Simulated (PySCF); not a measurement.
Gas-phase reaction: 2 HI + SiHI3 + 4 SiH3 = 5 SiH3I

Method: PySCF energies plus ideal-gas RRHO corrections (1 bar). The comparison is the NASA 1993 polynomial table, which mixes measured and estimated data. After a fit of one offset per element over all species, the range-separated, M06-2X, PBE0/def2-QZVP and CCSD(T)/def2-TZVPP enthalpies, where run, lie to one side of the table for SiH3 (-20 kJ/mol): a fault of the table's entry, another state or a shared error of the levels is possible; this was not checked at source. † marks an energy on the PBE0/def2-TZVP geometry and frequencies. Open shells (unrestricted): SiH3 (multiplicity 2); the rest are closed-shell singlets. B3LYP is the form with VWN-RPA correlation. I: scalar-relativistic def2 core potential, no spin-orbit coupling. For this reaction the table lies outside the span of B3LYP, CCSD(T), M06-2X, MP2, PBE0, r2SCAN, ωB97M-V, ωB97X-V in their largest bases here; which side is off was not settled. The table's entry may be an old estimate for SiHI3, SiH3, SiH3I (not checked at source).

B3LYP/def2-TZVP† gives ΔH°(298 K) = -750.7 kJ.

Task: What does ωB97M-V/def2-TZVP† give, and where does the table lie?

Result: ωB97M-V/def2-TZVP†: -807.6 kJ. Table: -826.1 kJ.
